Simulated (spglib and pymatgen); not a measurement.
Simulated powder pattern, Co Kα, λ = 1.79026 Å (kinematic, ideal powder, no thermal factors, no anomalous dispersion; the 14 strongest lines at most, above 1 %, up to 2θ = 90°):

```tsv
2θ (°)	I/Imax (%)
11.59	19
16.23	26
17.24	39
19.98	21
23.89	40
28.30	100
33.61	44
34.89	41
37.36	71
40.61	46
44.50	23
50.10	21
53.57	28
58.53	41
```

To which candidate does the pattern belong?
A. Cs3Ru2Cl9, P6₃/mmc (No. 194), a = b = 7.3240 Å, c = 17.7342 Å, α = β = 90.00°, γ = 120.00°
B. Cs3NiCl5, I4/mcm (No. 140), a = b = 9.2681 Å, c = 15.0885 Å, α = β = γ = 90.00°
C. Cs3ZnCl5, I4/mcm (No. 140), a = b = 9.2634 Å, c = 14.5037 Å, α = β = γ = 90.00°
D. Cs4PbCl6, R-3c, hexagonal axes (No. 167), a = b = 13.2513 Å, c = 16.7469 Å, α = β = 90.00°, γ = 120.00°

A, Cs3Ru2Cl9, P6₃/mmc (No. 194), a = b = 7.3240 Å, c = 17.7342 Å, α = β = 90.00°, γ = 120.00°

Other candidates: Cs4PbCl6, DFT-relaxed, Materials Project mp-1190733; Cs3ZnCl5, DFT-relaxed, Materials Project mp-570262; Cs3NiCl5, DFT-relaxed, Materials Project mp-1189297.

Structure: Materials Project mp-541646, relaxed with DFT. Worked out with spglib and pymatgen to 0.01 Å.
